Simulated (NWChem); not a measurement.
|  | SMILES | formula | geometry optimised at |
|---|---|---|---|
| A | CC#CB(F)O | C3H4BFO | PBE0/def2-SVP |
| B | CO[Si@H](N)F | CH6FNOSi | B3LYP/6-31G* (spherical d) |
| C | [OH][GeH2][Br] | GeH3OBr | B3LYP/6-31G* (spherical d) |
| D | O=C[Si](O)(Cl)O | CH3ClO3Si | PBE0/def2-SVP |

Rank by dipole moment, lowest first, as NWChem gives it at N12/6-31G*. Flexible species stand in one conformer each, which need not be the lowest.

A (0.73 D), D (1.39 D), C (1.81 D), B (2.51 D)
